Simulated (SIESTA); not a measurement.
SIESTA 5.4.2, DFT, PBE, numerical atomic orbitals DZP, PseudoDojo PBE standard norm-conserving (rewritten from UPF to PSML): Ba3Nb2ZnO9, atoms displaced (from the phase in space group 164, mp-7249) (O9ZnNb2Ba3), 15 atoms. Basis and mesh were picked for this test and aren't claimed converged.

```
Item                                                    Result
----------------------------  --------------------------------
cell                          5.87, 5.87, 7.21 Å; 90, 90, 120°
distance to the nearest atom                    1.81 to 2.90 Å
task                                                       scf
k mesh                                                   4×4×4
PAO.BasisSize                                              DZP
PAO.EnergyShift                                        0.01 Ry
MeshCutoff                                              300 Ry
ElectronicTemperature                                    300 K
MaxSCFIterations                                           200
SCF.DM.Tolerance                                        0.0001
Diag.ParallelOverK                                        true
SolutionMethod                                diagon (default)
Diag.Algorithm                    Divide-and-Conquer (default)
SCF.H.Tolerance                             0.001 eV (default)
k-points                                                    44
basis orbitals                                             201
electrons                                                  130
real-space mesh                                       54×54×80
```

Settings of this run: SCF.Mixer.Method = Pulay, SCF.Mixer.Weight = 0.02, SCF.Mixer.History = 6, SCF.Mix = Hamiltonian, SCF.Mixer.Variant = stable; 2 ranks.

```
iteration   FreeEng (eV)     dDmax  dHmax (eV)
---------  -------------  --------  ----------
1          -15292.551116  1.678873   76.965275
2          -15373.972461  0.884136   29.484041
3          -15381.927541  0.064030   25.326158
4          -15418.610840  0.744878    4.905346
5          -15418.034534  0.280485    8.474181
6          -15418.261305  0.053877    5.558785
7          -15420.355198  0.098547    3.030184
8          -15420.403551  0.031682    2.790761
9          -15421.099484  0.053861    0.441518
10         -15421.099095  0.008002    0.231812
11         -15421.104020  0.006512    0.200918
12         -15421.107341  0.003585    0.135996
13         -15421.108267  0.002239    0.121489
14         -15421.109975  0.005990    0.033466
15         -15421.110080  0.001036    0.034470
16         -15421.110102  0.000427    0.037913
17         -15421.110119  0.000216    0.040664
18         -15421.110173  0.001181    0.028487
19         -15421.110174  0.000066    0.026845
20         -15421.110195  0.000767    0.003216
21         -15421.110195  0.000026    0.003033
22         -15421.110197  0.000375    0.001589
23         -15421.110197  0.000028    0.001571
24         -15421.110197  0.000067    0.001654
25         -15421.110197  0.000052    0.001709
26         -15421.110198  0.000053    0.001630
27         -15421.110198  0.000038    0.001475
28         -15421.110198  0.000163    0.000921
29         -15421.110198  0.000014    0.000851
```

It converged after 29 SCF iterations.

The cycle is slow. Which setting should be changed?

This is not unique; one that fits is SCF.Mixer.Weight = 0.25 (13 SCF iterations) or SCF.Mixer.Weight = 0.5 (14 SCF iterations) or SCF.Mixer.Weight = 0.35 (14 SCF iterations), all else kept. The other changes of this size gave: SCF.Mixer.Weight = 0.15 (17); SCF.Mixer.Weight = 0.8 (18); SCF.Mixer.Weight = 0.05 (21). The first change moves the result by: energy equal as printed, forces (largest component) 0.28 meV/Å, pressure under 0.001 GPa. Counts are of single runs.
